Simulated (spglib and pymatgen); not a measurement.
## La(Sn₃Ru₂)₂ structure problem

```yaml
crystal:
  lattice:
    - [-3.46831, 3.46831, 4.90841]
    - [3.46831, -3.46831, 4.90841]
    - [3.46831, 3.46831, -4.90841]
  atoms:
    - { symbol: La, position: [0.00000, 0.00000, 0.00000] }
    - { symbol: Sn, position: [0.11851, 0.47491, 0.00000] }
    - { symbol: Sn, position: [0.52509, 0.52509, 0.64360] }
    - { symbol: Sn, position: [0.47491, 0.11851, 0.00000] }
    - { symbol: Sn, position: [0.88149, 0.88149, 0.35640] }
    - { symbol: Sn, position: [0.00000, 0.50000, 0.50000] }
    - { symbol: Sn, position: [0.50000, 0.00000, 0.50000] }
    - { symbol: Ru, position: [0.75037, 0.40889, 0.00000] }
    - { symbol: Ru, position: [0.59111, 0.59111, 0.34148] }
    - { symbol: Ru, position: [0.40889, 0.75037, 0.00000] }
    - { symbol: Ru, position: [0.24963, 0.24963, 0.65852] }
```

**Question.** Compute the reciprocal basis b1, b2, b3 (a_i·b_j = 2π δ_ij).

**Answer.** rows in 1/Å:
```
0.0000  0.9058  0.6400
0.9058  0.0000  0.6400
0.9058  0.9058  0.0000
```

Zone volume 1.050 Å⁻³.

**Question.** How many irreducible k-points remain of a Γ-centred 8×8×8 mesh, with time reversal?

**Answer.** 59 of 512.

Structure: Materials Project mp-1206665, relaxed with DFT. Analysis: spglib and pymatgen, 0.01 Å.
